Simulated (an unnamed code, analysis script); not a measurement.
**Energy of spin spirals in LaCrAsO**

Does a spiral lie below the collinear start of LaCrAsO, and how stiff are the moments?

Calculated with the unnamed code; PBE, PAW set soft_1.

## Step 1: The starting structure

It takes space group P4/nmm (No. 129, tetragonal). Conventional cell: a = 4.041 Å, b = 4.041 Å, c = 8.986 Å, α = 90.00°, β = 90.00°, γ = 90.00°. Nearest to La lie 4 O at 2.36 Å. Nearest to Cr lie 4 As at 2.49 Å. Nearest to As lie 4 Cr at 2.49 Å. Nearest to O lie 4 La at 2.36 Å. Farther neighbours and most contacts between anions are not listed.

Structure file:

```cif
data_structure
_symmetry_space_group_name_H-M 'P 1'
_symmetry_Int_Tables_number 1
_cell_length_a 4.0412
_cell_length_b 4.0412
_cell_length_c 8.9863
_cell_angle_alpha 90.000
_cell_angle_beta 90.000
_cell_angle_gamma 90.000
_cell_volume 146.76
loop_
_atom_site_label
_atom_site_type_symbol
_atom_site_fract_x
_atom_site_fract_y
_atom_site_fract_z
_atom_site_occupancy
La1 La 0.50000 0.00000 0.13650 1
La2 La 0.00000 0.50000 0.86350 1
Cr3 Cr 0.00000 0.00000 0.50000 1
Cr4 Cr 0.50000 0.50000 0.50000 1
As5 As 0.50000 0.00000 0.66250 1
As6 As 0.00000 0.50000 0.33750 1
O7 O 0.00000 0.00000 0.00000 1
O8 O 0.50000 0.50000 0.00000 1
```

The cell of this run holds 8 atoms, 2 of them with a starting moment; values «a cell» refer to the cell of the run in question.

## Step 2: Collinear start 1: ferro ++

The order that a run ends on hangs on its start, so several orders are typed and the lowest is carried on.

The input, input.yaml:

```yaml
crystal:
  lattice:
    - [4.0412, 0.0, 0.0]
    - [0.0, 4.0412, 0.0]
    - [0.0, 0.0, 8.9863]
  atoms:
    - { symbol: La, position: [0.5, 0.0, 0.1365] }
    - { symbol: La, position: [0.0, 0.5, 0.8635] }
    - { symbol: Cr, position: [0.0, 0.0, 0.5], spin: 2.5 }
    - { symbol: Cr, position: [0.5, 0.5, 0.5], spin: 2.5 }
    - { symbol: As, position: [0.5, 0.0, 0.6625] }
    - { symbol: As, position: [0.0, 0.5, 0.3375] }
    - { symbol: O, position: [0.0, 0.0, 0.0] }
    - { symbol: O, position: [0.5, 0.5, 0.0] }
magnetization:
  spin_polarized: true
kpoints:
  mp_grid: { grid: [8, 8, 4] }
hamiltonian:
  xc: pbe
  pseudopotentials: { kind: paw, paw: { folder: soft_1 } }
scf:
  occupations: { method: fermi_dirac, width: 0.05 }
  max_iter: 120
  convergence: { dr2_threshold: 1.0e-08 }
  lower_state_search: "off"
output:
  write_density: true
  write_potential: true
  elf: true
  volumetric_format: npy
```

The run is started by

```sh
$ dft run input.yaml --threads 2 --pin off --max-ram 5632MiB --backend cpu --events-out ev --progress --plain --runs-dir out
```

Numbers of over 12 decimals in the logs are rounded to 6 here.

Log:

```text
Engine: dft, aarch64-unknown-linux-gnu
Pseudopotentials: kind: paw
Pseudopotential: La, paw, valence charge 11, recommended cutoff 420 eV (normal), soft_1/La.paw
Pseudopotential: Cr, paw, valence charge 14, recommended cutoff 420 eV (normal), soft_1/Cr.paw
Pseudopotential: As, paw, valence charge 15, recommended cutoff 420 eV (normal), soft_1/As.paw
Pseudopotential: O, paw, valence charge 6, recommended cutoff 420 eV (normal), soft_1/O.paw
Functional definition: PBE
  parameter kappa = 0.804
  parameter beta = 0.066725
  exchange = pbe_x(kappa = kappa, mu = beta*pi^2/3)
  correlation = pbe_c(beta = beta)
Crystal: 8 atoms, lattice volume = 146.758 Å³
Basis set: ecut = 420 eV, 2887 PW (Γ)
Bands: 59, of which v1, the nominal top of the filled ones, is band 46 counted from 1 (45 counted from 0)
Symmetry: 16 space group operations
Space group: P4/nmm (ITA 129), of the structure as read, at distance tolerance 5.3e-5 Å
Magnetic group: BNS 129.411 (UNI 1071), of the structure as read, at distance tolerance 5.3e-5 Å
k-points: 45 of 256
Non-local potential: La, projectors of the file, l = 0: 3, l = 1: 2, l = 2: 2, l = 3: 3
Non-local potential: Cr, projectors of the file, l = 0: 3, l = 1: 2, l = 2: 3, l = 3: 1
Non-local potential: As, projectors of the file, l = 0: 2, l = 1: 2, l = 2: 3, l = 3: 1
Non-local potential: O, projectors of the file, l = 0: 2, l = 1: 2, l = 2: 1
PAW form: soft (Blöchl's): semilocal exchange-correlation on the pseudo side does not see the compensation charge
PAW one-centre angular grid: La, 590 points (default); XC on 64 Gauss nodes
PAW one-centre angular grid: Cr, 590 points (default); XC on 64 Gauss nodes
PAW one-centre angular grid: As, 590 points (default); XC on 64 Gauss nodes
PAW one-centre angular grid: O, 110 points (default); XC on 64 Gauss nodes
Initial density: superposition of atomic densities (chi_scale 0.1, normalization cell, long waves 38 % of neutral atoms (reshape's long-wave potential 1.38 eV rms, cloud 2.73 Å wide))
Starting moments: Σ|m| = 5 μB on 2 of 8 sites
Initial wavefunctions: pseudopotential atomic-orbital guess
Functional: x = pbe(κ = 0.804, μ = 0.219515), c = pbe(β = 0.066725)
SCF iter   1: F=—  HF=-30116.683397 eV  |F-HF|=—  |Δ(HF+E_count)|=         —  Δρ=6.68e-2 (↑6.06e-2 ↓6.68e-2)  dr2=6.63e1  dr2_m=8.27e-1  M=4.134 μB ∫|m|=4.522 μB  β_m=0.30  ethr=3.10e-3  ⟨swp⟩=6.3  Hψ=21018  notcnv=0
preconditioner: auto → Kerker (q_TF=auto, 2.524 Å⁻¹)  [metal: Δε(μ)=0.002 eV  Ē_g=9.095 eV  σ=0.050 eV  W_gap=0.01  n_scr=38 (ndim 8)  ℏωp=22.1 eV  f_vac=0.000  D(μ)=9.00/eV (n_scr^D=84)]
spin=Collinear: Kerker preconditioning applied to the charge; magnetization (m = ρ↑ − ρ↓) channel mixes plain (no charge-response kernel on spin).
SCF iter   2: F=—  HF=-30114.141389 eV  |F-HF|=—  |Δ(HF+E_count)|=    2.54e0  Δρ=4.04e-2 (↑4.04e-2 ↓2.04e-2)  dr2=8.44e0  dr2_m=5.05e-1  M=4.274 μB ∫|m|=4.611 μB  β_m=0.30  ethr=3.10e-3  ⟨swp⟩=4.1  Hψ=11231  notcnv=0  defer=373
SCF iter   3: F=—  HF=-30113.644703 eV  |F-HF|=—  |Δ(HF+E_count)|=   4.97e-1  Δρ=1.67e-2 (↑1.56e-2 ↓1.67e-2)  dr2=7.79e0  dr2_m=1.08e-1  M=4.443 μB ∫|m|=4.882 μB  β_m=1.00  ethr=3.10e-3  ⟨swp⟩=2.8  Hψ=8192  notcnv=0  defer=457
SCF iter   4: F=—  HF=-30113.171121 eV  |F-HF|=—  |Δ(HF+E_count)|=   4.74e-1  Δρ=1.02e-2 (↑1.02e-2 ↓8.00e-3)  dr2=4.76e0  dr2_m=1.15e-2  M=4.519 μB ∫|m|=5.086 μB  β_m=1.00  ethr=3.10e-3  ⟨swp⟩=2.6  Hψ=6499  notcnv=0  defer=457
SCF iter   5: F=—  HF=-30112.548877 eV  |F-HF|=—  |Δ(HF+E_count)|=   6.22e-1  Δρ=7.96e-3 (↑7.96e-3 ↓6.30e-3)  dr2=1.09e0  dr2_m=8.15e-3  M=4.613 μB ∫|m|=5.216 μB  β_m=1.00  ethr=3.10e-3  ⟨swp⟩=3.5  Hψ=8944  notcnv=0  defer=460
SCF iter   6: F=—  HF=-30112.456171 eV  |F-HF|=—  |Δ(HF+E_count)|=   9.27e-2  Δρ=4.77e-3 (↑4.77e-3 ↓4.13e-3)  dr2=4.86e-1  dr2_m=1.34e-3  M=4.660 μB ∫|m|=5.272 μB  β_m=1.00  ethr=1.19e-3  ⟨swp⟩=3.4  Hψ=6328  notcnv=0  defer=464
SCF iter   7: F=—  HF=-30112.325501 eV  |F-HF|=—  |Δ(HF+E_count)|=   1.31e-1  Δρ=4.18e-3 (↑4.18e-3 ↓3.69e-3)  dr2=8.73e-2  dr2_m=5.44e-4  M=4.670 μB ∫|m|=5.271 μB  β_m=0.30  ethr=5.28e-4  ⟨swp⟩=4.9  Hψ=9759  notcnv=0  defer=450
Mixer restart at iter 7: flushing history
spin-set hold released at iteration 7 (site moments contracting): the magnetisation degrees of freedom join the quasi-Newton model from the next iteration; the mixer history was flushed
SCF iter   8: F=—  HF=-30112.333051 eV  |F-HF|=—  |Δ(HF+E_count)|=   7.55e-3  Δρ=2.48e-3 (↑2.48e-3 ↓2.45e-3)  dr2=3.89e-2  dr2_m=2.25e-4  M=4.685 μB ∫|m|=5.292 μB  β_m=0.53  ethr=9.49e-5  ⟨swp⟩=2.6  Hψ=6516  notcnv=0  defer=431
SCF iter   9: F=—  HF=-30112.345705 eV  |F-HF|=—  |Δ(HF+E_count)|=   1.27e-2  Δρ=1.80e-3 (↑1.80e-3 ↓1.40e-3)  dr2=2.40e-2  dr2_m=1.41e-4  M=4.689 μB ∫|m|=5.294 μB  β_m=0.55  ethr=4.23e-5  ⟨swp⟩=2.9  Hψ=8533  notcnv=0  defer=431
[...]
SCF iter  11: F=—  HF=-30112.344506 eV  |F-HF|=—  |Δ(HF+E_count)|=   4.18e-4  Δρ=2.75e-4 (↑2.75e-4 ↓2.58e-4)  dr2=9.65e-4  dr2_m=6.44e-6  M=4.705 μB ∫|m|=5.319 μB  β_m=0.78  ethr=4.84e-6  ⟨swp⟩=2.9  Hψ=7709  notcnv=0  defer=431
SCF iter  12: F=—  HF=-30112.344579 eV  |F-HF|=—  |Δ(HF+E_count)|=   7.36e-5  Δρ=1.06e-4 (↑1.06e-4 ↓9.45e-5)  dr2=1.63e-4  dr2_m=3.76e-7  M=4.706 μB ∫|m|=5.321 μB  β_m=0.85  ethr=1.05e-6  ⟨swp⟩=2.0  Hψ=7326  notcnv=0  defer=431
SCF iter  13: F=—  HF=-30112.344565 eV  |F-HF|=—  |Δ(HF+E_count)|=   1.44e-5  Δρ=5.95e-5 (↑5.93e-5 ↓5.95e-5)  dr2=4.71e-5  dr2_m=5.06e-8  M=4.706 μB ∫|m|=5.321 μB  β_m=0.76  ethr=1.77e-7  ⟨swp⟩=2.0  Hψ=8134  notcnv=0  defer=431
SCF iter  14: F=—  HF=-30112.344564 eV  |F-HF|=—  |Δ(HF+E_count)|=   1.05e-6  Δρ=3.06e-5 (↑3.06e-5 ↓2.93e-5)  dr2=3.30e-5  dr2_m=1.86e-8  M=4.706 μB ∫|m|=5.321 μB  β_m=0.79  ethr=5.12e-8  ⟨swp⟩=2.0  Hψ=7866  notcnv=0  defer=431
SCF iter  15: F=—  HF=-30112.344555 eV  |F-HF|=—  |Δ(HF+E_count)|=   8.76e-6  Δρ=3.22e-5 (↑3.22e-5 ↓1.36e-5)  dr2=1.12e-5  dr2_m=1.47e-7  M=4.705 μB ∫|m|=5.321 μB  β_m=0.75  ethr=3.59e-8  ⟨swp⟩=2.0  Hψ=5533  notcnv=0  defer=431
SCF iter  16: F=—  HF=-30112.344556 eV  |F-HF|=—  |Δ(HF+E_count)|=   1.20e-6  Δρ=1.43e-5 (↑1.43e-5 ↓6.04e-6)  dr2=1.11e-6  dr2_m=5.49e-8  M=4.705 μB ∫|m|=5.320 μB  β_m=0.87  ethr=1.22e-8  ⟨swp⟩=2.0  Hψ=5365  notcnv=0  defer=431
SCF iter  17: F=—  HF=-30112.344557 eV  |F-HF|=—  |Δ(HF+E_count)|=   9.02e-7  Δρ=3.56e-6 (↑2.64e-6 ↓3.56e-6)  dr2=5.81e-8  dr2_m=2.14e-9  M=4.705 μB ∫|m|=5.320 μB  β_m=0.90  ethr=1.20e-9  ⟨swp⟩=2.0  Hψ=6445  notcnv=0  defer=431
SCF iter  18: F=—  HF=-30112.344557 eV  |F-HF|=—  |Δ(HF+E_count)|=   1.89e-8  Δρ=6.16e-6 (↑6.16e-6 ↓1.78e-6)  dr2=1.38e-7  dr2_m=8.27e-9  M=4.705 μB ∫|m|=5.321 μB  β_m=0.90  ethr=6.31e-11  ⟨swp⟩=2.0  Hψ=9008  notcnv=0  defer=431
SCF iter  19: F=—  HF=-30112.344557 eV  |F-HF|=—  |Δ(HF+E_count)|=   1.06e-8  Δρ=1.59e-6 (↑1.59e-6 ↓1.45e-6)  dr2=1.50e-8  dr2_m=4.87e-11  M=4.706 μB ∫|m|=5.321 μB  β_m=0.89  ethr=6.31e-11  ⟨swp⟩=2.0  Hψ=8865  notcnv=0  defer=431
SCF iter  20: F=-30112.344557 eV  HF=-30112.344557 eV  |F-HF|=5.17e-10  |Δ(HF+E_count)|=   1.00e-9  Δρ=7.25e-7 (↑7.25e-7 ↓2.87e-7)  dr2=7.56e-10  dr2_m=2.12e-10  M=4.706 μB ∫|m|=5.321 μB  ethr=1.09e-11  ⟨swp⟩=13.0  Hψ=20582  notcnv=0
SCF 1 converged in 20 iterations: F = -30112.344557 eV  dr2 = 7.56e-10
  greatest PAW one-centre occupation: 1.000 electrons in one spin orbital (limit 2), on the Cr atom at site 3 (counted from 0), in its partial waves of l = 0
SCF converged after 20 iterations
Magnetization: 4.7055 μB (48.3528 up, 43.6472 down)
Absolute magnetization: 5.3207 μB (∫|ρ↑−ρ↓|, with the PAW one-centre terms)
Spin contamination: 0.1667 ħ² per cell (⟨S²⟩ above its minimum at these occupations)
Per-site moments (μB) at R_I (Å): [(-0.00258745, 0.975058), (-0.00258745, 0.975058), (2.189964, 1.028377), (2.189964, 1.028377), (-0.082873, 1.028377), (-0.082873, 1.028377), (0.000715517, 0.975058), (0.000715517, 0.975058)]
Free energy (F): -30112.344557 eV
Harris-Foulkes:  -30112.344557 eV  (|F-HF|=5.17e-10)
Internal energy: -30112.313171 eV  (E = F + TS)
E sigma→0 (E₀):  -30112.328864 eV
Entropy (-TS):   -0.031386 eV (-3.923 meV/atom)
Fermi energy:    12.317921 eV
--- Per-component energies (eV) ---
  E_band       = -903.555527
  E_kinetic    = 1513.661459
  E_local      = -9756.665874  (includes V_loc(G=0)·N_el)
  E_nonlocal   = -414.116367
  E_hartree    = 4839.709528
  E_xc         = -803.045793
  E_vxc        = -917.173562  (∫ρ·V_xc dr)
  E_paw        = -17630.639881  (= ΣΔE_a)
  E_vpaw       = -1008.681830  (= ΣTr[D̂ρ^β])
  E_aug_tail   = 0.002917  (compensation charges beyond the density's cutoff)
  E_ewald      = -7861.219160
  E_smearing   = -0.031386  (= −TS)
  E_closure    = 0.000000  (closes the sum)
  Σ components = -30112.344557   (vs F -30112.344557, Δ=0.00e0)
--- Band table (eV; the first three rows and the last of 90) ---
  k-point 0 ↑: bands = [... 42 lower, 10.0943, 11.1265, 11.3325, 12.2514, 12.3099, 12.3099, 12.6084, 13.4201, ... 9 higher]
  k-point 1 ↑: bands = [... 42 lower, 10.1007, 11.1676, 11.4049, 12.2509, 12.3140, 12.3140, 12.3804, 13.4201, ... 9 higher]
  k-point 2 ↑: bands = [... 42 lower, 10.1531, 11.2111, 11.5217, 12.1248, 12.2502, 12.3186, 12.3186, 13.4201, ... 9 higher]
  k-point 44 ↓: bands = [... 42 lower, 11.6078, 11.6078, 12.0729, 12.0729, 13.6391, 13.6391, 14.0464, 14.0464, ... 9 higher]
```

It took 44 s on 2 threads of Arm Neoverse V2, shared host; peak memory 0.8 GiB.

It ends ferromagnetic, with 2.19 μB on the largest site.

## Step 3: Collinear start 2: antiferro +-

A self-consistent run from these starting moments shows which magnetic state they lead to.

Changes to input.yaml since step 2:

```diff
@@ -9,3 +9,3 @@
     - { symbol: Cr, position: [0.0, 0.0, 0.5], spin: 2.5 }
-    - { symbol: Cr, position: [0.5, 0.5, 0.5], spin: 2.5 }
+    - { symbol: Cr, position: [0.5, 0.5, 0.5], spin: -2.5 }
     - { symbol: As, position: [0.5, 0.0, 0.6625] }
@@ -26,6 +26 @@
   lower_state_search: "off"
-output:
-  write_density: true
-  write_potential: true
-  elf: true
-  volumetric_format: npy
```

Log:

```text
[...]
Crystal: 8 atoms, lattice volume = 146.758 Å³
Basis set: ecut = 420 eV, 2887 PW (Γ)
Bands: 59, of which v1, the nominal top of the filled ones, is band 46 counted from 1 (45 counted from 0)
Symmetry: 8 space group operations
[...]
k-points: 45 of 256 (time reversal used)
[...]
Starting moments: Σ|m| = 5 μB on 2 of 8 sites
[...]
Free energy (F): -30112.590015 eV
[...]
Internal energy: -30112.557141 eV  (E = F + TS)
E sigma→0 (E₀):  -30112.573578 eV
Entropy (-TS):   -0.032873 eV (-4.109 meV/atom)
Fermi energy:    12.037982 eV
[...]
[key lines of the parts left out:]
SCF converged after 22 iterations
Magnetization: -0.0000 μB (46.0000 up, 46.0000 down)
```

Run time: 64 s. Hardware: 2 threads; peak memory 0.78 GiB; 2.1 min of CPU time.

It ends antiferromagnetic, with 2.43 μB on the largest site.

## Step 4: Which start is lowest

```csv
typed order,atoms,final state,energy (meV/atom),largest moment (μB)
ferro ++,8,ferromagnetic,30.68,2.19
antiferro +-,8,antiferromagnetic,0.00,2.43
```

The session goes on from the lowest state with moments found, typed antiferro +-.

Spin moment in the atom's sphere by atom:

```csv
atom,spin moment in the atom's sphere (μB)
La1,0.00
La2,0.00
Cr3,2.43
Cr4,-2.43
As5,0.00
As6,0.00
O7,-0.01
O8,0.01
```

Tables count atoms from 1; parts of the log count from 0.

## Step 5: The same state on a denser mesh

Levels at the Fermi energy are partly filled, so moments and energy differences can hang on the k-mesh, and the state is solved again on a denser one.

input.yaml, the sections that differ from step 3:

```yaml
crystal:
  lattice:
    - [4.0412, 0.0, 0.0]
    - [0.0, 4.0412, 0.0]
    - [0.0, 0.0, 8.9863]
  atoms:
    - { symbol: La, position: [0.5, 0.0, 0.1365] }
    - { symbol: La, position: [0.0, 0.5, 0.8635] }
    - { symbol: Cr, position: [0.0, 0.0, 0.5], spin: 2.43 }
    - { symbol: Cr, position: [0.5, 0.5, 0.5], spin: -2.43 }
    - { symbol: As, position: [0.5, 0.0, 0.6625] }
    - { symbol: As, position: [0.0, 0.5, 0.3375] }
    - { symbol: O, position: [0.0, 0.0, 0.0] }
    - { symbol: O, position: [0.5, 0.5, 0.0] }
kpoints:
  mp_grid: { grid: [10, 10, 5] }
basis:
  ecutwfc: 420.0
checkpoint:
  read: start
  write: ck
  compress: false
  write_wavefunctions: false
  write_every: 100000
# magnetization, hamiltonian, scf: as in step 3
```

The run is started by

```sh
$ dft run input.yaml --threads 4 --pin off --max-ram 11264MiB --backend cpu --events-out ev --progress --plain --runs-dir out
```

Log:

```text
[...]
Per-site moments (μB) at R_I (Å): [(3.18765480555343e-9, 0.975058), (3.1876547982536606e-9, 0.975058), (2.424736, 1.028377), (-2.424736, 1.028377), (-8.344172817285548e-10, 1.028377), (-8.344172053220801e-10, 1.028377), (-0.00793585, 0.975058), (0.0079358, 0.975058)]
Free energy (F): -30112.588359 eV
[...]
Internal energy: -30112.552130 eV  (E = F + TS)
E sigma→0 (E₀):  -30112.570245 eV
Entropy (-TS):   -0.036229 eV (-4.529 meV/atom)
Fermi energy:    12.036679 eV
[...]
[key lines of the parts left out:]
SCF converged after 9 iterations
Magnetization: 0.0000 μB (46.0000 up, 46.0000 down)
```

The job ended after 24 s (4 threads; peak memory 1 GiB).

Spin moment in the atom's sphere by atom:

```csv
atom,spin moment in the atom's sphere (μB)
La1,0.00
La2,0.00
Cr3,2.42
Cr4,-2.42
As5,0.00
As6,0.00
O7,-0.01
O8,0.01
```

The run ends antiferromagnetic, with a net moment of 0 μB a cell.

Each spiral starts from these moments, tilted 90° from the rotation axis z (a flat spiral); sizes are free, while the program holds flat spirals in their plane. Spin–orbit coupling is switched off, so the energy does not depend on how the axis lies in the crystal. The folder named start holds the saved collinear state, from which each run begins.

The runs on spinors take the mesh 12×12×4.

## Step 6: q = (0, 0, 0)

The reference is the same input at q = 0, so that basis and exchange-correlation form match those at other q. Every q is chosen so that q/2 is a mesh vector: every spiral then samples the k-points of q = 0, and much mesh noise cancels.

input.yaml, the sections that differ from step 5:

```yaml
crystal:
  lattice:
    - [4.0412, 0.0, 0.0]
    - [0.0, 4.0412, 0.0]
    - [0.0, 0.0, 8.9863]
  atoms:
    - { symbol: La, position: [0.5, 0.0, 0.1365] }
    - { symbol: La, position: [0.0, 0.5, 0.8635] }
    - { symbol: Cr, position: [0.0, 0.0, 0.5], spin: 2.42, spin_axis: [1.0, 0.0, 0.0] }
    - { symbol: Cr, position: [0.5, 0.5, 0.5], spin: 2.42, spin_axis: [-1.0, 0.0, 0.0] }
    - { symbol: As, position: [0.5, 0.0, 0.6625] }
    - { symbol: As, position: [0.0, 0.5, 0.3375] }
    - { symbol: O, position: [0.0, 0.0, 0.0] }
    - { symbol: O, position: [0.5, 0.5, 0.0] }
kpoints:
  mp_grid: { grid: [12, 12, 4] }
magnetization:
  noncollinear: true
  spin_spiral: { q: [0.0, 0.0, 0.0] }
checkpoint:
  read: start
# hamiltonian, scf, basis: as in step 5
```

The run is started by

```sh
$ dft run input.yaml --threads 2 --pin off --max-ram 5632MiB --backend cpu --events-out ev --progress --plain --runs-dir out
```

Log:

```text
Warning: checkpoint.read: spin treatment differs: saved collinear, current noncollinear; the saved charge density seeds this run and the saved magnetisation is carried along the axis that this deck's starting moments share; the saved density holds an absolute magnetisation of 5.8e0 μB; saved orbitals and DFT+U occupations are not carried; the saved PAW projector densities are carried along that axis
Warning: checkpoint.read: magnetization.spin_spiral differs: saved none, current q = [0, 0, 0]; the saved state is no spin spiral's: the SCF starts from none of its orbitals and from its density, each atom's moment turned about z as a whole to its place on this deck's spiral. A spiral's own state at q: [0, 0, 0] serves better
[...]
Crystal: 8 atoms, lattice volume = 146.758 Å³
Basis set: ecut = 420 eV, 2887 PW (Γ)
Bands: 112, of which v1, the nominal top of the filled ones, is band 92 counted from 1 (91 counted from 0)
Symmetry: 8 space group operations
k-points: 84 of 576
Spin spiral: q = (0, 0, 0) of the reciprocal vectors; moments are told in the frame that turns with it, a site's in that at the site
[...]
SCF iter   1: F=—  HF=-30112.589621 eV  |F-HF|=—  |Δ(HF+E_count)|=         —  Δρ=6.70e-5  dr2=6.68e-6  dr2_m=1.51e-6  ethr=2.75e-7  |M|=5.07e-7 ∫|m|=5.84e0 μB  |m|>n=0.0e0 m-floor=0.0e0 τ_xc=2.7e-15 mc-row=0.0e0  β_m=0.30  ⟨swp⟩=4.3  Hψ=63372  notcnv=0  defer=2
[...]
spin=Noncollinear: Kerker preconditioning applied to the charge; magnetization (m_x, m_y, m_z) channels mix plain (no charge-response kernel on spin).
SCF iter   2: F=—  HF=-30112.589642 eV  |F-HF|=—  |Δ(HF+E_count)|=   2.08e-5  Δρ=3.92e-5  dr2=5.56e-7  dr2_m=5.18e-7  ethr=7.26e-9  |M|=6.69e-7 ∫|m|=5.84e0 μB  |m|>n=0.0e0 m-floor=0.0e0 τ_xc=4.2e-8 mc-row=0.0e0  β_m=0.38  ⟨swp⟩=2.0  Hψ=11083  notcnv=0  defer=1
[...]
SCF iter   8: F=-30112.589642 eV  HF=-30112.589642 eV  |F-HF|=7.93e-10  |Δ(HF+E_count)|=  6.55e-10  Δρ=5.41e-7  dr2=9.14e-10  dr2_m=2.58e-11  ethr=1.09e-11  |M|=4.80e-6 ∫|m|=5.84e0 μB  |m|>n=0.0e0 m-floor=0.0e0 τ_xc=4.2e-9 mc-row=0.0e0  ⟨swp⟩=2.2  Hψ=17573  notcnv=0
SCF 1 converged in 8 iterations: F = -30112.589642 eV  dr2 = 9.14e-10
[...]
SCF converged after 8 iterations
Magnetization: |M| = 0.0000 μB,  M = (+0.0000, -0.0000, +0.0000) μB
Absolute magnetization: 5.8473 μB (∫|m|, with the PAW one-centre terms)
  site 0: m = (+0.0000, -0.0000, +0.0000) μB, |m| = 0.0000 μB  (R = 0.98 Å)
  site 1: m = (+0.0000, -0.0000, +0.0000) μB, |m| = 0.0000 μB  (R = 0.98 Å)
  site 2: m = (+2.4235, -0.0000, +0.0000) μB, |m| = 2.4235 μB  (R = 1.03 Å)
  site 3: m = (-2.4235, +0.0000, +0.0000) μB, |m| = 2.4235 μB  (R = 1.03 Å)
  site 4: m = (+0.0000, -0.0000, +0.0000) μB, |m| = 0.0000 μB  (R = 1.03 Å)
  site 5: m = (+0.0000, -0.0000, +0.0000) μB, |m| = 0.0000 μB  (R = 1.03 Å)
  site 6: m = (-0.0079, -0.0000, +0.0000) μB, |m| = 0.0079 μB  (R = 0.98 Å)
  site 7: m = (+0.0079, -0.0000, +0.0000) μB, |m| = 0.0079 μB  (R = 0.98 Å)
Free energy (F): -30112.589642 eV
[...]
Internal energy: -30112.554687 eV  (E = F + TS)
E sigma→0 (E₀):  -30112.572165 eV
Entropy (-TS):   -0.034955 eV (-4.369 meV/atom)
Fermi energy:    12.032291 eV
[...]
```

It took 3.7 min on 2 threads; peak memory 2.4 GiB.

The largest moment is 2.42 μB, against 2.42 μB in the collinear run.

(Continued in part 2 of 2.)

[Logs and program files are shortened in this print: banners, set-up blocks, solver, clock and traceback lines can be left out without a mark of their own.]

[Logs are printed without paths, hosts, clocks, repeated set-up lines and the standing remarks that a program may print on its own settings, such as how far it seeks lower states.]

[Hosts, paths, dates, database ids (printed as entryN), source tags and the programs' standing remarks are cut or masked in the printed files.]
